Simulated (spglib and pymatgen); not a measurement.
## LaSi in Pnma

```cif
data_La4Si4
_chemical_formula_sum 'La4 Si4'
_space_group_name_H-M_alt 'Pnma'
_space_group_IT_number 62
_space_group_name_Hall '-P 2ac 2n'
_cell_length_a 8.49259
_cell_length_b 4.00734
_cell_length_c 6.06954
_cell_angle_alpha 90.000
_cell_angle_beta 90.000
_cell_angle_gamma 90.000
loop_
_atom_site_label
_atom_site_type_symbol
_atom_site_symmetry_multiplicity
_atom_site_Wyckoff_symbol
_atom_site_fract_x
_atom_site_fract_y
_atom_site_fract_z
_atom_site_occupancy
La1 La 4 c 0.17989 0.25000 0.11280 1
Si1 Si 4 c 0.03296 0.25000 0.61621 1
```

**Question.** What layers does a cut along (001) meet, and what is the surface unit cell?

**Answer.** Surface mesh 4.007 Å × 8.493 Å, angle 90.0°, area 34.03 Å². The stacking repeats (up to a lateral shift) every 6.070 Å. Layers (atoms within 0.1 Å grouped), per mesh:

| layer | height (Å) | atoms | gap to next (Å) |
|---|---|---|---|
| 1 | 0.01 | Si La | 1.39 |
| 2 | 1.40 | La Si | 1.64 |
| 3 | 3.05 | Si La | 1.39 |
| 4 | 4.44 | La Si | 1.64 |

The structure is the DFT-relaxed one (GGA, GGA+U or r2SCAN) of Materials Project entry mp-1860. Analysis: spglib and pymatgen, 0.01 Å.
